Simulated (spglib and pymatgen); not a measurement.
The cell below is in an arbitrary setting: basis, origin, orientation and order of atoms are not standard.

```
La2Al3Ge
1.0
   -6.59637     3.80842     8.87610
   -6.59637     3.80842     0.00000
   -4.39758     0.00000     0.00000
Al Ge La
3 1 2
Direct
  0.04109   0.18250   0.23245
  0.54109   0.34916   0.23245
  0.04109   0.84916   0.23245
  0.54109   0.68250   0.23245
  0.79050   0.76642   0.23245
  0.29168   0.26524   0.23245
```

Question: Reduce this cell to its standard setting and name the space group.

Answer: Hexagonal, point group -6m2, Pearson symbol hP6; the primitive cell holds 6 atoms. Sites, in one of the equivalent choices of origin:

Space group P-6m2 (No. 187); a = b = 4.3976 Å, c = 8.8761 Å, α = β = 90.00°, γ = 120.00°

| atom | site | symmetry | x | y | z |
|---|---|---|---|---|---|
| La | 2h | 3m. | 0.3333 | 0.6667 | 0.2494 |
| Al | 1f | -6m2 | 0.6667 | 0.3333 | 0.5000 |
| Al | 1a | -6m2 | 0.0000 | 0.0000 | 0.0000 |
| Al | 1b | -6m2 | 0.0000 | 0.0000 | 0.5000 |
| Ge | 1e | -6m2 | 0.6667 | 0.3333 | 0.0000 |

Structure: Materials Project mp-1223244, relaxed with DFT. By spglib and pymatgen, symprec 0.01 Å.
